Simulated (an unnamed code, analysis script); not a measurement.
# Sr2NiWO6: anisotropy, cost against accuracy, part 2 of 2

Aim: the energy of Sr2NiWO6 against the direction of its moments, and how it hangs on mesh and method.

unnamed code; LDA, PAW set soft_1 (files made for PBE).

So far. Step 2 (Two spin channels first): The run ends ferromagnetic, with a net moment of 2.00 μB a cell. With one Ni atom carrying the moment, parallel order of its images is forced by the cell, not found.

## (3) Moments along [001], mesh 3×3×3

Level of this step: unnamed-code DFT on spinors with self-consistent spin-orbit coupling, moments typed along an axis; LDA, PAW set soft_1; PAW set soft_1 (unnamed code).

Spin–orbit coupling ties the moments to the lattice. One self-consistent run is made for each direction, alike in all else, and the energies are subtracted.

File input.yaml:

```yaml
crystal:
  lattice:
    - [-2.77855, 2.77855, 3.95655]
    - [2.77855, -2.77855, 3.95655]
    - [2.77855, 2.77855, -3.95655]
  atoms:
    - { symbol: Sr, position: [0.75, 0.25, 0.5] }
    - { symbol: Sr, position: [0.25, 0.75, 0.5] }
    - { symbol: Ni, position: [0.0, 0.0, 0.0], spin: 1.54, spin_axis: [0.0, 0.0, 1.0] }
    - { symbol: W, position: [0.5, 0.5, 0.0] }
    - { symbol: O, position: [0.227, 0.289, 0.516] }
    - { symbol: O, position: [0.289, 0.773, 0.062] }
    - { symbol: O, position: [0.773, 0.711, 0.484] }
    - { symbol: O, position: [0.711, 0.227, 0.938] }
    - { symbol: O, position: [0.255, 0.255, 0.0] }
    - { symbol: O, position: [0.745, 0.745, 0.0] }
kpoints:
  mp_grid: { grid: [3, 3, 3] }
hamiltonian:
  xc: lda
  pseudopotentials: { kind: paw_fr, paw: { folder: soft_1 }, xc_functional: pbe }
scf:
  occupations: { method: fermi_dirac, width: 0.05 }
  max_iter: 120
  convergence: { dr2_threshold: 1.0e-08 }
  lower_state_search: "off"
basis:
  ecutwfc: 420.0
magnetization:
  noncollinear: true
  spin_orbit: true
output:
  hubbard: { sites: [{ species: Ni, l: d }, { species: W, l: d }] }
  write_density: true
  write_potential: true
  elf: true
  volumetric_format: npy
```

Run with:

```console
> dft run input.yaml --threads 1 --pin off --max-ram 2560MiB --backend cpu --events-out ev --progress --plain --runs-dir out
```

Numbers of over 12 decimals in the logs are rounded to 6 here.

The log of the run:

```text
[...]
Crystal: 10 atoms, lattice volume = 122.184 Å³
Basis set: ecut = 420 eV, 2421 PW (Γ)
Bands: 108, of which v1, the nominal top of the filled ones, is band 88 counted from 1 (87 counted from 0)
Symmetry: 8 space group operations
[...]
k-points: 6 of 27
Projection manifold: j_resolved (fully-relativistic pseudo-atomic orbitals)
[...]
Starting moments: Σ|m| = 1.54 μB on 1 of 10 sites
[...]
SCF iter   1: F=—  HF=-26172.492451 eV  |F-HF|=—  |Δ(HF+E_count)|=         —  Δρ=2.41e-1  dr2=8.17e1  dr2_m=3.97e0  ethr=3.10e-3  |M|=3.70e-1 ∫|m|=3.97e-1 μB  |m|>n=0.0e0 m-floor=0.0e0 τ_xc=0.0e0  β_m=0.30  ⟨swp⟩=9.2  Hψ=3600  notcnv=0  defer=28
[...]
spin=Noncollinear: Kerker preconditioning applied to the charge; magnetization (m_x, m_y, m_z) channels mix plain (no charge-response kernel on spin).
SCF iter   2: F=—  HF=-26162.335475 eV  |F-HF|=—  |Δ(HF+E_count)|=    1.02e1  Δρ=8.32e-2  dr2=1.46e1  dr2_m=2.80e-1  ethr=3.10e-3  |M|=1.59e0 ∫|m|=1.61e0 μB  |m|>n=0.0e0 m-floor=0.0e0 τ_xc=2.2e-21  β_m=1.00  ⟨swp⟩=4.0  Hψ=1468  notcnv=0  defer=68
[...]
SCF iter  14: F=—  HF=-26158.259734 eV  |F-HF|=—  |Δ(HF+E_count)|=   6.53e-4  Δρ=1.56e-4  dr2=1.26e-5  dr2_m=1.12e-6  ethr=1.49e-7  |M|=1.99e0 ∫|m|=2.09e0 μB  |m|>n=0.0e0 m-floor=0.0e0 τ_xc=3.7e-19  β_m=0.30  ⟨swp⟩=2.0  Hψ=1104  notcnv=0  defer=72
[...]
spin-set hold released at iteration 14 (site moments contracting): the magnetisation degrees of freedom join the quasi-Newton model from the next iteration; the mixer history was flushed
SCF iter  15: F=—  HF=-26158.260097 eV  |F-HF|=—  |Δ(HF+E_count)|=   3.63e-4  Δρ=9.83e-5  dr2=5.02e-6  dr2_m=2.88e-6  ethr=1.43e-8  |M|=1.99e0 ∫|m|=2.09e0 μB  |m|>n=0.0e0 m-floor=0.0e0 τ_xc=3.6e-19  β_m=0.65  ⟨swp⟩=2.0  Hψ=1108  notcnv=0  defer=72
[...]
SCF iter  21: F=-26158.260590 eV  HF=-26158.260590 eV  |F-HF|=2.20e-9  |Δ(HF+E_count)|=   1.30e-8  Δρ=1.54e-6  dr2=2.62e-9  dr2_m=5.45e-11  ethr=1.14e-11  |M|=1.99e0 ∫|m|=2.09e0 μB  |m|>n=0.0e0 m-floor=0.0e0 τ_xc=3.6e-19  ⟨swp⟩=13.3  Hψ=3197  notcnv=0
SCF 1 converged in 21 iterations: F = -26158.260590 eV  dr2 = 2.62e-9
[...]
SCF converged after 21 iterations
Magnetization: |M| = 1.9900 μB,  M = (-0.0000, +0.0000, +1.9900) μB
Absolute magnetization: 2.0915 μB (∫|m|, with the PAW one-centre terms)
  site 0: m = (-0.0000, -0.0000, -0.0020) μB, |m| = 0.0020 μB  (R = 1.08 Å)
  site 1: m = (-0.0000, -0.0000, -0.0020) μB, |m| = 0.0020 μB  (R = 1.08 Å)
  site 2: m = (+0.0000, -0.0000, +1.5304) μB, |m| = 1.5304 μB  (R = 0.83 Å)
  site 3: m = (-0.0000, -0.0000, +0.0181) μB, |m| = 0.0181 μB  (R = 0.79 Å)
  site 4: m = (-0.0000, +0.0000, +0.0678) μB, |m| = 0.0678 μB  (R = 0.79 Å)
  site 5: m = (-0.0000, -0.0000, +0.0678) μB, |m| = 0.0678 μB  (R = 0.79 Å)
  site 6: m = (-0.0000, +0.0000, +0.0678) μB, |m| = 0.0678 μB  (R = 0.79 Å)
  site 7: m = (+0.0000, +0.0000, +0.0678) μB, |m| = 0.0678 μB  (R = 0.79 Å)
  site 8: m = (+0.0000, -0.0000, +0.0648) μB, |m| = 0.0648 μB  (R = 0.80 Å)
  site 9: m = (+0.0000, +0.0000, +0.0648) μB, |m| = 0.0648 μB  (R = 0.80 Å)
Free energy (F): -26158.260590 eV
[...]
Internal energy: -26158.260301 eV  (E = F + TS)
E sigma→0 (E₀):  -26158.260445 eV
Entropy (-TS):   -0.000289 eV (-0.029 meV/atom)
Fermi energy:    11.305542 eV
[...]
--- Band table (eV; the first three rows and the last of 6) ---
  k-point 0: bands = [... 84 lower, 9.9165, 10.0413, 10.1331, 10.1841, 11.6024, 11.7833, 12.9854, 13.1306, ... 16 higher]
  k-point 1: bands = [... 84 lower, 10.1202, 10.6044, 10.8384, 10.8878, 11.7314, 12.3402, 12.9327, 13.0630, ... 16 higher]
  k-point 2: bands = [... 84 lower, 10.5753, 10.6254, 10.7820, 10.9019, 12.3602, 12.5004, 12.9690, 13.0257, ... 16 higher]
  k-point 5: bands = [... 84 lower, 10.5821, 10.7443, 10.8152, 10.9082, 12.1115, 12.3540, 13.0668, 13.1395, ... 16 higher]
--- Occupation matrices: 2 shells (Löwdin-built; ε = 2.00e-2, provisional) ---
  Ni2 d_3D: site group C4h (4/m)
  Ni2 d_3D spinor Tr n = 8.4190  λ = 0.280 0.281 0.971 0.971 0.972 0.986 0.987 0.987 0.991 0.994  [2× z2 0.50 (Eg 1.00) E1/2g(0.50) | 8× xz 0.25 (T2g 0.75) E3/2g(0.62)]
  W3 d_5D: site group C4h (4/m)
  W3 d_5D spinor Tr n = 3.9383  λ = 0.372 0.375 0.379 0.379 0.390 0.391 0.403 0.412 0.418 0.421  [10× z2 0.20 (T2g 0.60) E3/2g(0.60)]
  Tr n, λ and their labels are of the run-group-symmetrised matrices; stabiliser: 8 of 16 elements of G0×{1,Θ} (closed), max defect 3.3e-15 at τ = 4.2e-3
```

Run time: 2.3 min. Hardware: 1 thread of Intel Xeon at 2.50GHz (Skylake/Cascade Lake), shared host; peak memory 0.78 GiB.

It ends ferromagnetic, with 1.53 μB on the largest site. The orbital moment of Ni no. 3 has a size of 0.18 μB.

Orbital moment of the d or f shell by atom:

```csv
atom,x (μB),y (μB),z (μB),size
Ni3,0.000,0.000,0.184,0.184
W4,0.000,0.000,0.002,0.002
```

## (4) Moments along [100], mesh 3×3×3

Edit input.yaml of step 3 so:

```diff
@@ -8,3 +8,3 @@
     - { symbol: Sr, position: [0.25, 0.75, 0.5] }
-    - { symbol: Ni, position: [0.0, 0.0, 0.0], spin: 1.54, spin_axis: [0.0, 0.0, 1.0] }
+    - { symbol: Ni, position: [0.0, 0.0, 0.0], spin: 1.54, spin_axis: [1.0, 0.0, 0.0] }
     - { symbol: W, position: [0.5, 0.5, 0.0] }
@@ -33,5 +33 @@
   hubbard: { sites: [{ species: Ni, l: d }, { species: W, l: d }] }
-  write_density: true
-  write_potential: true
-  elf: true
-  volumetric_format: npy
```

The log of the run:

```text
[...]
Crystal: 10 atoms, lattice volume = 122.184 Å³
Basis set: ecut = 420 eV, 2421 PW (Γ)
Bands: 108, of which v1, the nominal top of the filled ones, is band 88 counted from 1 (87 counted from 0)
Symmetry: 2 space group operations + 2 with time reversal
[...]
k-points: 10 of 27 (time reversal used)
Projection manifold: j_resolved (fully-relativistic pseudo-atomic orbitals)
[...]
k-point 2: bands = [... 84 lower, 10.5661, 10.6310, 10.7810, 10.9044, 12.3572, 12.5030, 12.9814, 13.0074, ... 16 higher]
  k-point 9: bands = [... 84 lower, 10.5554, 10.7641, 10.8371, 10.8814, 12.1130, 12.3530, 13.0678, 13.1386, ... 16 higher]
--- Occupation matrices: 2 shells (Löwdin-built; ε = 2.00e-2, provisional) ---
  Ni2 d_3D: site group C4h (4/m)
[...]
W3 d_5D: site group C4h (4/m)
[...]
[key lines of the parts left out:]
SCF converged after 21 iterations
Magnetization: |M| = 1.9899 μB,  M = (+1.9899, +0.0029, -0.0000) μB
Free energy (F): -26158.260561 eV
Fermi energy:    11.303622 eV
```

Wall time 3.4 min (1 thread); peak memory 0.84 GiB.

It ends ferromagnetic, with 1.53 μB on the largest site. The orbital moment of Ni no. 3 has a size of 0.18 μB.

## (5) Moments along [110], mesh 3×3×3

Edit input.yaml of step 4 so:

```diff
@@ -8,3 +8,3 @@
     - { symbol: Sr, position: [0.25, 0.75, 0.5] }
-    - { symbol: Ni, position: [0.0, 0.0, 0.0], spin: 1.54, spin_axis: [1.0, 0.0, 0.0] }
+    - { symbol: Ni, position: [0.0, 0.0, 0.0], spin: 1.54, spin_axis: [0.707107, 0.707107, 0.0] }
     - { symbol: W, position: [0.5, 0.5, 0.0] }
```

The log of the run:

```text
[...]
Crystal: 10 atoms, lattice volume = 122.184 Å³
Basis set: ecut = 420 eV, 2421 PW (Γ)
Bands: 108, of which v1, the nominal top of the filled ones, is band 88 counted from 1 (87 counted from 0)
Symmetry: 2 space group operations + 2 with time reversal
[...]
k-points: 10 of 27 (time reversal used)
Projection manifold: j_resolved (fully-relativistic pseudo-atomic orbitals)
[...]
k-point 2: bands = [... 84 lower, 10.5837, 10.6211, 10.7854, 10.9006, 12.3589, 12.5019, 12.9719, 13.0188, ... 16 higher]
  k-point 9: bands = [... 84 lower, 10.5536, 10.7638, 10.8394, 10.8812, 12.1130, 12.3530, 13.0665, 13.1402, ... 16 higher]
--- Occupation matrices: 2 shells (Löwdin-built; ε = 2.00e-2, provisional) ---
  Ni2 d_3D: site group C4h (4/m)
[...]
W3 d_5D: site group C4h (4/m)
[...]
[key lines of the parts left out:]
SCF converged after 21 iterations
Magnetization: |M| = 1.9899 μB,  M = (+1.4050, +1.4091, +0.0000) μB
Free energy (F): -26158.260561 eV
Fermi energy:    11.303707 eV
```

Elapsed: 3.1 min, on 1 thread; peak memory 0.83 GiB.

It ends ferromagnetic, with 1.53 μB on the largest site. The orbital moment of Ni no. 3 has a size of 0.18 μB.

## (6) Moments along [001], mesh 4×4×4

The anisotropy is a small difference of large sums over k, so the mesh is changed to 4×4×4.

Edit input.yaml of step 5 so:

```diff
@@ -8,3 +8,3 @@
     - { symbol: Sr, position: [0.25, 0.75, 0.5] }
-    - { symbol: Ni, position: [0.0, 0.0, 0.0], spin: 1.54, spin_axis: [0.707107, 0.707107, 0.0] }
+    - { symbol: Ni, position: [0.0, 0.0, 0.0], spin: 1.54, spin_axis: [0.0, 0.0, 1.0] }
     - { symbol: W, position: [0.5, 0.5, 0.0] }
@@ -17,3 +17,3 @@
 kpoints:
-  mp_grid: { grid: [3, 3, 3] }
+  mp_grid: { grid: [4, 4, 4] }
 hamiltonian:
```

The log of the run:

```text
[...]
Crystal: 10 atoms, lattice volume = 122.184 Å³
Basis set: ecut = 420 eV, 2421 PW (Γ)
Bands: 108, of which v1, the nominal top of the filled ones, is band 88 counted from 1 (87 counted from 0)
Symmetry: 8 space group operations
[...]
k-points: 14 of 64
Projection manifold: j_resolved (fully-relativistic pseudo-atomic orbitals)
[...]
k-point 2: bands = [... 84 lower, 10.1066, 10.3643, 10.9106, 10.9858, 11.7367, 12.0527, 12.9051, 13.0327, ... 16 higher]
  k-point 13: bands = [... 84 lower, 10.1761, 10.1799, 10.9485, 11.0254, 11.5999, 12.0623, 12.9919, 13.1719, ... 16 higher]
--- Occupation matrices: 2 shells (Löwdin-built; ε = 2.00e-2, provisional) ---
  Ni2 d_3D: site group C4h (4/m)
[...]
W3 d_5D: site group C4h (4/m)
[...]
[key lines of the parts left out:]
SCF converged after 20 iterations
Magnetization: |M| = 1.9885 μB,  M = (-0.0000, +0.0000, +1.9885) μB
Free energy (F): -26158.268358 eV
Fermi energy:    11.391416 eV
```

It took 4.2 min on 1 thread; peak memory 0.89 GiB.

It ends ferromagnetic, with 1.53 μB on the largest site. The orbital moment of Ni no. 3 has a size of 0.18 μB.

## (7) Force theorem on 4×4×4

The force theorem adds spin–orbit coupling to the states of one collinear run, with charge and longitudinal magnetisation frozen, and gives all directions at once.

File input.yaml:

```yaml
crystal:
  lattice:
    - [-2.77855, 2.77855, 3.95655]
    - [2.77855, -2.77855, 3.95655]
    - [2.77855, 2.77855, -3.95655]
  atoms:
    - { symbol: Sr, position: [0.75, 0.25, 0.5] }
    - { symbol: Sr, position: [0.25, 0.75, 0.5] }
    - { symbol: Ni, position: [0.0, 0.0, 0.0], spin: 1.54 }
    - { symbol: W, position: [0.5, 0.5, 0.0] }
    - { symbol: O, position: [0.227, 0.289, 0.516] }
    - { symbol: O, position: [0.289, 0.773, 0.062] }
    - { symbol: O, position: [0.773, 0.711, 0.484] }
    - { symbol: O, position: [0.711, 0.227, 0.938] }
    - { symbol: O, position: [0.255, 0.255, 0.0] }
    - { symbol: O, position: [0.745, 0.745, 0.0] }
magnetization:
  spin_polarized: true
kpoints:
  mp_grid: { grid: [4, 4, 4] }
hamiltonian:
  xc: lda
  pseudopotentials: { kind: paw, paw: { folder: soft_1 }, xc_functional: pbe }
scf:
  occupations: { method: fermi_dirac, width: 0.05 }
  max_iter: 120
  convergence: { dr2_threshold: 1.0e-08 }
  lower_state_search: "off"
basis:
  ecutwfc: 420.0
output:
  eigenstates:
    nscf_kmesh: { grid: [4, 4, 4] }
    top_band: c78
    magnetocrystalline_anisotropy:
      directions:
        - [0.0, 0.0, 1.0]
        - [1.0, 0.0, 0.0]
        - [0.707107, 0.707107, 0.0]
        - [0.707107, 0.0, 0.707107]
checkpoint:
  read: start
```

The log of the run:

```text
Warning: checkpoint.read: spin seed differs: saved <digest>, current <digest>; the loaded state replaces the seed-built initial guess (but the starting_ns of a DFT+U solve that opens without the state's occupation matrices), so the run may converge into the producing seed's basin, or, where the symmetry group that follows from this deck's starting moments and starting_ns does not hold the saved magnetisation, lose th [...]
[...]
Crystal: 10 atoms, lattice volume = 122.184 Å³
Basis set: ecut = 420 eV, 2421 PW (Γ)
Bands: 55, of which v1, the nominal top of the filled ones, is band 44 counted from 1 (43 counted from 0)
Symmetry: 8 space group operations
[...]
k-points: 14 of 64
[...]
Stability of the state it starts from, as read at its close in the collinear treatment: not read negative (Ritz values of 1 − χ₀K, real part plus size of imaginary part, from 0.90 to 1.0, by its mixing steps under the symmetry group of the SCF that read it); its run was given moments
Starting moments: Σ|m| = 1.54 μB on 1 of 10 sites; this step starts from the density that it was given
[...]
iter 1 solved again at ethr=2.30e-6 eV; its pass at ethr=3.10e-3 eV (dr2=2.02e-3 eV) is discarded
SCF iter   1: F=—  HF=-26133.133312 eV  |F-HF|=—  |Δ(HF+E_count)|=         —  Δρ=2.21e-6 (↑2.17e-6 ↓2.21e-6)  dr2=2.00e-8  dr2_m=1.29e-10  M=1.998 μB ∫|m|=2.096 μB  β_m=0.30  ethr=2.30e-6  ⟨swp⟩=3.3  Hψ=11613  notcnv=0
eigensolver tolerance schedule: the retry pair's looser diagonalisation over-reported the residual by 101217.27 of it (diagonalisation noise at an unbounded share of the residual, at the tolerance the schedule requests for it); recorded, not acted on — ethr = c·dr2/N_el stays at c = 1.0e-1
[...]
SCF iter   2: F=—  HF=-26133.133314 eV  |F-HF|=—  |Δ(HF+E_count)|=   1.64e-6  Δρ=1.84e-6 (↑1.74e-6 ↓1.84e-6)  dr2=1.43e-8  dr2_m=1.66e-11  M=1.998 μB ∫|m|=2.096 μB  β_m=0.24  ethr=2.27e-11  ⟨swp⟩=4.8  Hψ=5209  notcnv=0
SCF iter   3: F=-26133.133314 eV  HF=-26133.133314 eV  |F-HF|=3.76e-9  |Δ(HF+E_count)|=   2.04e-9  Δρ=9.81e-7 (↑9.81e-7 ↓9.44e-7)  dr2=4.48e-9  dr2_m=6.34e-11  M=1.998 μB ∫|m|=2.096 μB  ethr=1.14e-11  ⟨swp⟩=4.6  Hψ=4127  notcnv=0
SCF 1 converged in 3 iterations: F = -26133.133314 eV  dr2 = 4.48e-9
[...]
NSCF: frozen V_eff on 14 k-points
Magnetocrystalline anisotropy: 0 of 14 k-points coupled
Magnetocrystalline anisotropy: 14 of 14 k-points coupled
SCF converged after 3 iterations
Magnetization: 1.9983 μB (44.9992 up, 43.0008 down)
Absolute magnetization: 2.0943 μB (∫|ρ↑−ρ↓|, with the PAW one-centre terms)
[...]
Per-site moments (μB) at R_I (Å): [(-0.00202178, 1.081956), (-0.00202178, 1.081956), (1.536148, 0.83235920625), (0.018436, 0.790928), (0.067915, 0.790928), (0.067915, 0.790928), (0.067915, 0.790928), (0.067915, 0.790928), (0.065212, 0.79971766875), (0.065212, 0.79971766875)]
Free energy (F): -26133.133314 eV
[...]
Internal energy: -26133.132747 eV  (E = F + TS)
E sigma→0 (E₀):  -26133.133031 eV
Entropy (-TS):   -0.000567 eV (-0.057 meV/atom)
Fermi energy:    11.385872 eV
[...]
--- Band table (eV; the first three rows and the last of 28) ---
  k-point 0 ↑: bands = [... 40 lower, 9.1681, 9.6697, 9.6697, 9.6840, 9.9598, 13.0989, 13.0989, 13.2425, ... 7 higher]
  k-point 1 ↑: bands = [... 40 lower, 9.5887, 9.7265, 9.8988, 9.9527, 10.6589, 13.0057, 13.3564, 13.4453, ... 7 higher]
  k-point 2 ↑: bands = [... 40 lower, 9.5734, 9.7019, 9.9106, 10.1053, 10.3573, 12.9278, 13.7265, 13.7397, ... 7 higher]
  k-point 13 ↓: bands = [... 40 lower, 10.1010, 10.9909, 10.9909, 11.5991, 12.0639, 13.2100, 13.7995, 13.7995, ... 7 higher]
```

Elapsed: 2.1 min, on 1 thread; peak memory 0.55 GiB.

magnetocrystalline_anisotropy.tsv, one line in 2:

```text
# direction_x	direction_y	direction_z	energy_mev	energy_tetrahedra_mev	beyond_first_order_mev	atom_0_mev	atom_1_mev	atom_2_mev	atom_3_mev	atom_4_mev	atom_5_mev	atom_6_mev	atom_7_mev	atom_8_mev	atom_9_mev	orbital_0_along_direction_mub	orbital_1_along_direction_mub	orbital_2_along_direction_mub	orbital_3_along_direction_mub	orbital_4_along_direction_mub	orbital_5_along_direction_mub	orbital_6_along_direction_mub	orbital_7_along_direction_mub	orbital_8_along_direction_mub	orbital_9_along_direction_mub
# format = dft-magnetocrystalline-anisotropy/3
# nscf_kmesh_grid = 4 4 4
# nscf_kmesh_shift = 0 0 0
# n_bands = 122
# occupation_method = fermi_dirac
# smearing_width_ev = 0.05
# xc_rung = lda
# a1_ang = -2.77855 2.77855 3.95655
# a2_ang = 2.77855 -2.77855 3.95655
# a3_ang = 2.77855 2.77855 -3.95655
# atom = 0 Sr 0.75 0.25 0.5
# atom = 1 Sr 0.25 0.75 0.5
# atom = 3 W 0.5 0.5 0
# atom = 5 O 0.289 0.773 0.062
# atom = 7 O 0.711 0.227 0.938
# atom = 9 O 0.745 0.745 0
# kernel_scale = 1.00712
# bands_end_over_fermi_ev = 34.4478
# easy_direction_tetrahedra = 0
1	0	0	0.0231721	0.0235393	0.00492734	3.40208e-05	3.40195e-05	0.0324517	-0.0120511	-0.00361881	-0.00325027	-0.00361881	-0.00325027	0.00584504	0.00584504	6.37768e-05	6.37768e-05	0.1824	0.0001231	-0.00145989	-0.00180132	-0.00145989	-0.00180132	-0.0035875	-0.0035875
0.707107	0	0.707107	0.0109735	0.0112492	0.00567076	1.66115e-05	1.66094e-05	0.0150426	-0.00667278	-0.00180772	-0.00162245	-0.00180772	-0.00162245	0.00292368	0.00292368	7.1847e-05	7.1847e-05	0.183919	0.000600611	-0.00249462	-0.00266518	-0.00249462	-0.00266518	-0.00174549	-0.00174549
```

The spin–orbit runs not shown (4) differ from those above in the direction alone.

## (8) Levels side by side

Directions (Cartesian, up to a sign that does not matter): [001] = (0, 0, 1); [100] = (1, 0, 0); [110] = (0.707, 0.707, 0); 45 degrees from [001] = (0.707, 0, 0.707).

Energies by direction:

```csv
method,basis,mesh,smearing (eV),E [001] (meV/cell),E [100] (meV/cell),E [110] (meV/cell),E 45 degrees from [001] (meV/cell),cost of the runs that converged (core minutes)
self-consistent,PAW set soft_1,3x3x3,0.05,0,0.0293,0.0292,0.0147,11.93
self-consistent,PAW set soft_1,4x4x4,0.05,0,0.0224,0.0226,0.0111,28.04
force theorem,PAW set soft_1,4x4x4,0.05,0,0.0232,0.0238,0.011,2.079
```

Atoms are numbered from 1 in the order of the input (the log counts from 0); those that repeat these sizes, with either sign, are left out. Spin and orbital moments of the d and f shells:

```csv
method,basis,mesh,direction,atom,shell spin along it (μB),orbital moment along it (μB)
self-consistent,PAW set soft_1,3x3x3,[001],Ni no. 3,1.463,0.1839
self-consistent,PAW set soft_1,3x3x3,[100],Ni no. 3,1.463,0.1808
self-consistent,PAW set soft_1,3x3x3,[110],Ni no. 3,1.463,0.1807
self-consistent,PAW set soft_1,3x3x3,45 degrees from [001],Ni no. 3,1.463,0.1824
self-consistent,PAW set soft_1,4x4x4,[001],Ni no. 3,1.462,0.1828
self-consistent,PAW set soft_1,4x4x4,[100],Ni no. 3,1.462,0.1798
self-consistent,PAW set soft_1,4x4x4,[110],Ni no. 3,1.462,0.1797
self-consistent,PAW set soft_1,4x4x4,45 degrees from [001],Ni no. 3,1.462,0.1814
```

## (9) What came out

```json
{
 "easy direction among those tried, spin–orbit part": "[001]",
 "hardest less easiest direction, mesh 4x4x4": "0.0226 meV a cell of 10 atoms",
 "orbital moment of Ni no. 3 along its axis, moments [001]": "0.183 μB"
}
```

The easy direction among those tried is [001], by 0.0226 meV a cell against the hardest one tried, on the mesh 4x4x4. All levels agree on the spin–orbit part's easy direction. E([100]) − E([001]) runs from 0.0224 to 0.0293 meV over the levels, while their cost spans 2.1 to 28 core minutes. On the mesh 4x4x4 the force theorem gives 0.0238 meV for E([110]) − E([001]) where self-consistent runs give 0.0226, at 0.074 times their cost. On Ni no. 3 the orbital moment's part along the typed axis, for moments [001], is parallel to the spin, 13 % of it; semilocal functionals tend to give orbital moments of 3d atoms too small. Magnetic dipole terms are not in these energies. Point dipoles of the size of the site spins, for a spherical sample, add under 0.002 meV. All of this holds for the ferromagnetic order, the only one run; whether the real compound orders so, or at all, is not tested, and the easy axis hangs on it. Without a U, semilocal functionals delocalise the d or f electrons of such compounds, which shrinks moments, overestimates superexchange, narrows or closes the gap and can change the order. In doubt: the program's search for lower states was switched off, so a lower magnetic state than those reached may exist.

[Logs and program files are shortened in this print: banners, set-up blocks, solver, clock and traceback lines can be left out without a mark of their own.]

[Logs are printed without paths, hosts, clocks, repeated set-up lines and the standing remarks that a program may print on its own settings, such as how far it seeks lower states.]

[Hosts, paths, dates, database ids (printed as entryN), source tags and the programs' standing remarks are cut or masked in the printed files.]
